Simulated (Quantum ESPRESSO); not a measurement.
# Convergence test for LiI (Fm-3m, 2 atoms in the cell)

```yaml
crystal:
  lattice:
    - [0.00000, 2.98179, 2.98179]
    - [2.98179, 0.00000, 2.98179]
    - [2.98179, 2.98179, 0.00000]
  atoms:
    - { symbol: Li, position: [0.00000, 0.00000, 0.00000] }
    - { symbol: I, position: [0.50000, 0.50000, 0.50000] }
```

Method: PBE, PseudoDojo standard norm-conserving (PBE) pseudopotentials (plane waves; Quantum ESPRESSO).

The starting cell comes from a database of computed structures (which also holds hypothetical and non-ambient phases and stackings), without a prior relaxation at this level. Its lattice was rescaled by a random factor within 2.5 % of one. Spin-orbit coupling is off.

Held fixed: ecutwfc = 75 Ry; occupations = smearing; smearing = fd; degauss = 0.0036749 Ry; potentials = {Li: Li.upf, I: I.upf}; conv_thr = 1e-10 Ry; mixing_beta = 0.4.

ΔF is the free energy per atom less that of the last row (automatic 23 23 23 0 0 0).

The series runs over K_POINTS = automatic 1 1 1 0 0 0; automatic 2 2 2 0 0 0; automatic 3 3 3 0 0 0; automatic 4 4 4 0 0 0; automatic 5 5 5 0 0 0; automatic 7 7 7 0 0 0; automatic 8 8 8 0 0 0; automatic 9 9 9 0 0 0; automatic 11 11 11 0 0 0; automatic 13 13 13 0 0 0; automatic 15 15 15 0 0 0; automatic 19 19 19 0 0 0; automatic 23 23 23 0 0 0.

Question: From which setting on does the gap on the mesh stay within 0.05 eV of the last one?

Answer: From K_POINTS = automatic 3 3 3 0 0 0 on; the one before it is off by 0.14 eV.

Question: From which setting on does the energy stay within 1 meV/atom of the last one?

Answer: From K_POINTS = automatic 7 7 7 0 0 0 on; the one before it is off by 1.7 meV/atom.

```tsv
K_POINTS	ΔF (meV/atom)	pressure (GPa)	gap on the mesh (eV)	k-points	plane waves	rough core time (s)
automatic 1 1 1 0 0 0	3823.1	34.48	–	1	3839	2
automatic 2 2 2 0 0 0	394.0	5.69	4.209	3	3940	2
automatic 3 3 3 0 0 0	52.6	1.50	4.343	4	3945	3
automatic 4 4 4 0 0 0	9.0	0.78	4.353	8	3972	4
automatic 5 5 5 0 0 0	1.73	0.63	4.356	10	3940	5
automatic 7 7 7 0 0 0	0.08	0.58	4.357	20	3944	8
automatic 8 8 8 0 0 0	0.02	0.58	4.354	29	3972	10
automatic 9 9 9 0 0 0	0.00	0.58	4.348	35	3946	10
automatic 11 11 11 0 0 0	0.00	0.58	4.345	56	3952	20
automatic 13 13 13 0 0 0	0.00	0.58	4.346	84	3956	30
automatic 15 15 15 0 0 0	0.00	0.58	4.348	120	3953	40
automatic 19 19 19 0 0 0	0.00	0.58	4.346	220	3956	80
automatic 23 23 23 0 0 0	0.00	0.58	4.345	364	3956	100
```

The gap is read on the k-point mesh of the run and can differ from the gap over the whole zone at this level.
